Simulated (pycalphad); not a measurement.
# Effect of Mg content in Al-Mg-Cu-Zn

All values are pycalphad results on the COST 507 light-alloy database (1999) (1 atm), not direct measurements. The database dates from 1999; later assessments differ in places, in temperatures and in the compounds included. Not assessed as a whole: an extrapolation from subsystems, which can miss ternary compounds. Amounts are mole fractions of atoms. Diffusion is slow at the low end, where real alloys seldom reach equilibrium.

Question: One of these alloys has its liquidus at 896 K, its solidus at 774 K, and holds fcc 0.85, ALCU_THETA 0.07, SPHASE 0.07, LAVES_C14 0.01 at 420 K. Which?
A. Al-2.16Mg-4.13Cu-0.96Zn (at.%)
B. Al-0.54Mg-4.13Cu-0.96Zn (at.%)
C. Al-0.27Mg-4.13Cu-0.96Zn (at.%)

Answer: A, Al-2.16Mg-4.13Cu-0.96Zn (at.%). The others: Al-0.27Mg-4.13Cu-0.96Zn (at.%), liquidus 904, solidus 806; Al-0.54Mg-4.13Cu-0.96Zn (at.%), liquidus 903, solidus 801

Database names, with the compositions (at.%) that they take in these runs: ALCU_THETA: Al 67 Cu 32; LAVES_C14: Zn 50-66 Mg 33 Al 0-10 Cu 0-6; SPHASE: Al 50 Mg 25 Cu 25.
